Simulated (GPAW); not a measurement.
A computed N K-edge spectrum of one site in a crystal of N, Ta and Ti, with its zero at a photon energy of about 394.4 eV (raw 402.1 eV, less 7.8 eV of added terms; LDA puts this hole about 4 eV below PBE, itself good to a few eV). Method: GPAW, LDA, excited-electron core hole (neutral cell) in a small cell, dipole transitions, broadening that rises with energy, without spin-orbit coupling.

Energy from the lowest empty level; intensity scaled to a mean of 1 over the first 20 eV:

```csv
E (eV),intensity
-2.0,0.00
-1.0,0.01
0.0,0.64
1.0,1.59
2.0,2.17
3.0,1.08
4.0,0.85
5.0,1.29
6.0,1.35
7.0,1.36
8.0,0.95
9.0,0.99
10.0,1.08
11.0,1.31
12.0,1.42
13.0,1.01
14.0,0.52
15.0,0.38
16.0,0.48
17.0,0.57
18.0,0.50
19.0,0.39
20.0,0.34
21.0,0.31
22.0,0.30
23.0,0.32
24.0,0.39
25.0,0.55
26.0,0.76
27.0,0.96
28.0,1.12
29.0,1.26
```

Q: Which coordination does this site have?

A K edge sees empty p states; the first features are N p mixed into the empty d states of the Ta and Ti neighbours, and the broad ones above probably into the cations' higher empty bands. It is atom 4 of rock-salt (TiN)1-x(TaN)x, x = 0.25, with 2 Ti at 2.12 Å, 2 Ti at 2.13 Å and 2 Ta at 2.15 Å (octahedral). Its main maxima below 24 eV lie at 1.7 eV (2.31), 5.4 eV (1.39), 6.6 eV (1.45), 11.7 eV (1.44) and 17.0 eV (0.57). A near-edge spectrum doesn't fix the structure by itself; it is matched against candidates. The holes are only 6.0 Å apart, so the shape is probably not converged with cell size; no larger cell was run here.

Wall times in the study that this comes from, which may hold more runs than are used here (GPAW, LDA, TaTi3N4, 16 atoms, cutoff 500 eV), all on 4 MPI ranks of Arm Neoverse V2, shared host:

| run | k-mesh | spectrum's k-mesh | empty bands | core hole | wall time |
| --- | --- | --- | --- | --- | --- |
| SCF | 4×4×4 | – | – | – | 2 min |
| core-level spectrum | 5×5×5 | 6×6×6 | 121 | XCH | 9.4 min |

[Banner, clock and machine lines of the logs are left out without a mark of their own.]

[Logs are printed without paths, hosts, clocks, repeated set-up lines and the standing remarks that a program may print on its own settings, such as how far it seeks lower states.]

[Hosts, paths, dates, database ids (printed as entryN), source tags and the programs' standing remarks are cut or masked in the printed files.]

[Lists of maxima count a maximum above −3 eV only where it reaches 4 % of the highest in the window and stands out from its surroundings by 2 % of it (1.5 % where it reaches 55 %); shoulders and weaker maxima are passed over, and of the rest the first, up to two pre-edge ones and the few strongest are named.]
